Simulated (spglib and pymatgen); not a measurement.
```cif
data_C24Cs8Fe4Mn4N24
_chemical_formula_sum 'Cs8 Mn4 Fe4 C24 N24'
_space_group_name_H-M_alt 'Fm-3m'
_space_group_IT_number 225
_space_group_name_Hall '-F 4 2 3'
_cell_length_a 10.07090
_cell_length_b 10.07090
_cell_length_c 10.07090
_cell_angle_alpha 90.000
_cell_angle_beta 90.000
_cell_angle_gamma 90.000
loop_
_atom_site_label
_atom_site_type_symbol
_atom_site_symmetry_multiplicity
_atom_site_Wyckoff_symbol
_atom_site_fract_x
_atom_site_fract_y
_atom_site_fract_z
_atom_site_occupancy
Cs1 Cs 8 c 0.25000 0.25000 0.25000 1
Mn1 Mn 4 b 0.50000 0.50000 0.50000 1
Fe1 Fe 4 a 0.00000 0.00000 0.00000 1
C1 C 24 e 0.00000 0.00000 0.18780 1
N1 N 24 e 0.00000 0.00000 0.30517 1
```

Problem. Do the factor-group analysis of the Γ-point phonons.

Solution. Point group m-3m, 16 atoms in the primitive cell, 48 modes. Γ = 2A1g + 2Eg + 2T1g + 3T2g + 7T1u + 2T2u. Acoustic: T1u. IR active: 6T1u. Raman active: 2A1g + 2Eg + 3T2g. Silent: 2T1g + 2T2u. (Labels as in phonopy's character tables, standard setting.)…

Structure: Materials Project mp-640345, relaxed with DFT. By spglib and pymatgen, symprec 0.01 Å.
